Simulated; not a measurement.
A thermal frame of Li (bcc), cell Li54, with the crystal as the starting point, held near 2 GPa [in the run: it stayed crystalline; mean temperature 329 K (target 300 K); density 0.62 g/cm³, volume -13 % from the start crystal's], from MD with PBE at 300 K. Calculation: PBE (plane waves, PAW).

- plane-wave cutoff = 420 eV
- k-points = one point, (1/4, 1/4, 1/4)
- Fermi-Dirac width = 0.086 eV
- spin = not polarised; no spin-orbit coupling

A check of the k-sampling: on the last frame of the same run a denser mesh moved the PBE forces by 0.016 eV/Å rms, the static pressure by -0.01 GPa and the free energy by -10 meV/atom.

```xyz
54
Lattice="9.9977 0.0000 0.0000 0.0000 9.9977 0.0000 0.0000 0.0000 9.9977" Properties=species:S:1:pos:R:3 pbc="T T T"
Li     0.1096    -0.3230    -0.6786
Li     1.3295     1.6199     1.4769
Li    -0.2626    -0.4654     2.6861
Li     1.3471     1.2571     4.8854
Li    -0.1641    -0.3961     6.2505
Li     1.7927     1.0453     7.8318
Li     0.1433     3.0051    -0.7644
Li     1.2331     4.9754     1.1806
Li    -0.3930     3.1933     3.1718
Li     1.1230     5.1131     4.6096
Li    -0.2572     3.2327     6.1581
Li     1.5071     5.3700     8.1079
Li    -0.5863     6.7141    -0.5876
Li     1.6544     8.0404     0.8898
Li    -0.2728     6.4030     2.6272
Li     1.1318     7.6780     4.7186
Li    -0.8632     6.6391     6.2635
Li     1.5965     8.2009     7.9838
Li     3.3305    -0.4083    -0.0448
Li     4.6429     1.6676     1.2986
Li     2.9497    -0.5135     3.1694
Li     4.3207     1.6494     4.5704
Li     3.3705    -0.3725     6.0509
Li     4.6184     1.5231     7.7116
Li     3.1261     3.3283    -0.2856
Li     4.6667     4.4874     1.5907
Li     2.4618     3.3400     3.0615
Li     4.7349     4.8086     4.7921
Li     2.5653     3.3971     6.2224
Li     4.8943     4.6827     7.7387
Li     3.4668     6.2219    -0.4247
Li     4.4678     7.9575     1.3738
Li     3.1947     6.2872     3.0494
Li     5.2972     7.9149     4.5011
Li     3.1175     6.5616     6.0249
Li     4.6311     8.0458     7.8347
Li     6.1947    -0.0970    -0.6724
Li     8.3728     1.3024     1.0017
Li     5.9980     0.1176     2.6876
Li     8.4865     1.0740     4.3822
Li     6.1565     0.0325     5.9300
Li     8.0140     1.1429     7.7212
Li     6.4466     3.1277    -0.3865
Li     8.4425     4.5881     1.1433
Li     6.7223     2.7571     2.9516
Li     7.8785     5.1148     4.4271
Li     6.7367     2.9413     5.9357
Li     8.2709     4.4886     7.9971
Li     6.6037     6.3873    -0.5279
Li     7.8341     8.2947     0.9527
Li     6.3929     6.1166     2.5869
Li     8.0457     8.1199     4.3181
Li     6.5176     6.1097     6.4033
Li     7.8556     8.4484     7.5515
```

Q: Give the forces on all atoms (eV/Å), the static pressure (no kinetic part).

A: 
| atom | Fx Fy Fz |
|---|---|
| Li1 | -0.561 0.177 0.321 |
| Li2 | 0.139 -0.350 -0.175 |
| Li3 | 0.386 -0.135 -0.091 |
| Li4 | 0.047 0.042 -0.277 |
| Li5 | 0.093 -0.075 -0.032 |
| Li6 | 0.064 0.355 0.068 |
| Li7 | 0.057 -0.135 0.048 |
| Li8 | 0.316 -0.089 -0.224 |
| Li9 | 0.104 -0.027 -0.020 |
| Li10 | -0.191 -0.193 0.086 |
| Li11 | -0.047 -0.112 0.038 |
| Li12 | -0.281 -0.173 -0.335 |
| Li13 | 0.139 0.042 -0.065 |
| Li14 | -0.396 -0.360 0.347 |
| Li15 | -0.234 0.455 0.073 |
| Li16 | 0.024 0.598 -0.142 |
| Li17 | 0.566 -0.272 0.253 |
| Li18 | 0.205 -0.361 -0.366 |
| Li19 | -0.060 0.646 -0.437 |
| Li20 | -0.373 0.002 -0.055 |
| Li21 | -0.031 0.034 -0.025 |
| Li22 | 0.072 0.342 -0.195 |
| Li23 | -0.229 -0.265 -0.029 |
| Li24 | 0.022 0.240 0.065 |
| Li25 | -0.177 -0.175 -0.281 |
| Li26 | 0.073 -0.049 -0.067 |
| Li27 | 0.309 0.040 0.169 |
| Li28 | 0.045 -0.320 -0.317 |
| Li29 | 0.234 0.041 0.214 |
| Li30 | -0.188 -0.269 0.082 |
| Li31 | 0.092 0.067 0.119 |
| Li32 | 0.712 -0.138 0.145 |
| Li33 | -0.284 0.150 -0.054 |
| Li34 | -0.226 -0.170 0.015 |
| Li35 | 0.177 -0.071 0.214 |
| Li36 | 0.248 -0.034 0.064 |
| Li37 | -0.101 0.011 0.262 |
| Li38 | -0.165 0.109 -0.079 |
| Li39 | 0.316 -0.468 0.161 |
| Li40 | -0.336 -0.004 0.135 |
| Li41 | 0.215 -0.062 -0.105 |
| Li42 | 0.292 0.464 0.142 |
| Li43 | -0.014 -0.104 -0.007 |
| Li44 | -0.255 -0.149 -0.134 |
| Li45 | -0.118 0.316 0.022 |
| Li46 | 0.240 -0.299 -0.058 |
| Li47 | -0.083 0.066 0.058 |
| Li48 | -0.152 0.132 -0.019 |
| Li49 | -0.301 -0.113 0.026 |
| Li50 | -0.040 0.119 0.269 |
| Li51 | 0.190 0.256 -0.102 |
| Li52 | -0.127 0.061 -0.087 |
| Li53 | -0.114 0.381 0.104 |
| Li54 | -0.293 -0.169 0.275 |
- static pressure (no kinetic part) = 1.79 GPa
